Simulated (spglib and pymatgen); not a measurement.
**In2Ni3S2 in R-3m**

Space group R-3m, hexagonal axes (No. 166); a = b = 5.378 Å, c = 13.482 Å, α = β = 90.00°, γ = 120.00°

| atom | site | symmetry | x | y | z |
|---|---|---|---|---|---|
| In | 3b | -3m | 0.0000 | 0.0000 | 0.5000 |
| In | 3a | -3m | 0.0000 | 0.0000 | 0.0000 |
| Ni | 9d | .2/m | 0.5000 | 0.5000 | 0.5000 |
| S | 6c | 3m | 0.0000 | 0.0000 | 0.2769 |

Question: List all atoms of the conventional cell.

Answer: 21 atoms, in fractional coordinates:

```tsv
atom	x	y	z
In	0.0000	0.0000	0.5000
In	0.3333	0.6667	0.1667
In	0.6667	0.3333	0.8333
In	0.0000	0.0000	0.0000
In	0.3333	0.6667	0.6667
In	0.6667	0.3333	0.3333
Ni	0.0000	0.5000	0.5000
Ni	0.1667	0.3333	0.8333
Ni	0.1667	0.8333	0.8333
Ni	0.3333	0.1667	0.1667
Ni	0.5000	0.0000	0.5000
Ni	0.5000	0.5000	0.5000
Ni	0.6667	0.8333	0.8333
Ni	0.8333	0.1667	0.1667
Ni	0.8333	0.6667	0.1667
S	0.0000	0.0000	0.2769
S	0.0000	0.0000	0.7231
S	0.3333	0.6667	0.3898
S	0.3333	0.6667	0.9436
S	0.6667	0.3333	0.0564
S	0.6667	0.3333	0.6102
```

Structure: Materials Project mp-20708, relaxed with DFT. (spglib and pymatgen; tolerance 0.01 Å.)
